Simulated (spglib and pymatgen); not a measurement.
Simulated powder pattern, Cu Kα, λ = 1.54184 Å (kinematic, ideal powder, no thermal factors, no anomalous dispersion; the 14 strongest lines at most, above 1 %, up to 2θ = 90°):

```json
[
 {"2θ (°)": "27.13", "I/Imax (%)": "19"},
 {"2θ (°)": "32.68", "I/Imax (%)": "26"},
 {"2θ (°)": "37.46", "I/Imax (%)": "63"},
 {"2θ (°)": "39.53", "I/Imax (%)": "41"},
 {"2θ (°)": "41.05", "I/Imax (%)": "100"},
 {"2θ (°)": "45.10", "I/Imax (%)": "73"},
 {"2θ (°)": "47.26", "I/Imax (%)": "71"},
 {"2θ (°)": "50.55", "I/Imax (%)": "32"},
 {"2θ (°)": "55.01", "I/Imax (%)": "32"},
 {"2θ (°)": "57.12", "I/Imax (%)": "30"},
 {"2θ (°)": "62.83", "I/Imax (%)": "21"},
 {"2θ (°)": "76.92", "I/Imax (%)": "27"},
 {"2θ (°)": "82.22", "I/Imax (%)": "24"},
 {"2θ (°)": "88.28", "I/Imax (%)": "15"}
]
```

Question: To which candidate does the pattern belong?
A. Mn3B4, Immm (No. 71), a = 2.9442 Å, b = 3.0067 Å, c = 12.8833 Å, α = β = γ = 90.00°
B. MnGe, P2₁3 (No. 198), a = b = c = 4.7250 Å, α = β = γ = 90.00°
C. MnB, Pnma (No. 62), a = 5.4805 Å, b = 2.9582 Å, c = 4.1080 Å, α = β = γ = 90.00°
D. BN, Fmm2 (No. 42), a = 2.5033 Å, b = 6.9906 Å, c = 4.3322 Å, α = β = γ = 90.00°

Answer: C, MnB, Pnma (No. 62), a = 5.4805 Å, b = 2.9582 Å, c = 4.1080 Å, α = β = γ = 90.00°

Other candidates: Mn3B4, DFT-relaxed, Materials Project mp-10118; BN, DFT-relaxed, Materials Project mp-685145; MnGe, DFT-relaxed, Materials Project mp-1078464.

Coordinates from mp-8365 of the Materials Project (computed, not measured). By spglib and pymatgen, symprec 0.01 Å.
